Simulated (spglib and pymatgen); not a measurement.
A powder of Ce3Ta(ClO2)3 is hexagonal.

Simulated powder pattern, Mo Kα, λ = 0.71073 Å (kinematic, ideal powder, no thermal factors, no anomalous dispersion; the 18 strongest lines at most, above 1 %, up to 2θ = 45°):

```tsv
2θ (°)	I/Imax (%)
5.05	50
11.55	43
12.61	45
13.38	29
15.10	27
15.18	14
15.37	100
20.22	36
21.47	19
23.28	18
23.40	31
23.78	8.7
26.46	23
27.86	21
28.01	13
29.40	9.8
31.93	13
38.79	9.0
```

### Question
Assign Miller indices and find the cell.

### Answer
Centring P, a = b = 9.322 Å, c = 5.410 Å, α = β = 90.00°, γ = 120.00°. Lines: 5.05° (1 0 -1 0), 11.55° (1 1 -2 1), 12.61° (2 0 -2 1), 13.38° (2 1 -3 0)+(1 2 -3 0), 15.10° (0002), 15.18° (3 0 -3 0), 15.37° (2 1 -3 1)+(1 2 -3 1), 20.22° (2 1 -3 2)+(1 2 -3 2), 21.47° (3 0 -3 2), 23.28° (4 1 -5 0)+(1 4 -5 0), 23.40° (2 3 -5 1)+(3 2 -5 1), 23.78° (3 1 -4 2)+(1 3 -4 2), 26.46° (2 1 -3 3)+(1 2 -3 3), 27.86° (1 4 -5 2)+(4 1 -5 2), 28.01° (4 2 -6 1)+(2 4 -6 1), 29.40° (5 1 -6 1)+(1 5 -6 1), 31.93° (2 3 -5 3)+(3 2 -5 3), 38.79° (4 4 -8 2). The structure behind the pattern has space group P6₃/m (No. 176); the lines alone need not fix it.

Coordinates from mp-558609 of the Materials Project (computed, not measured). Worked out with spglib and pymatgen to 0.01 Å.
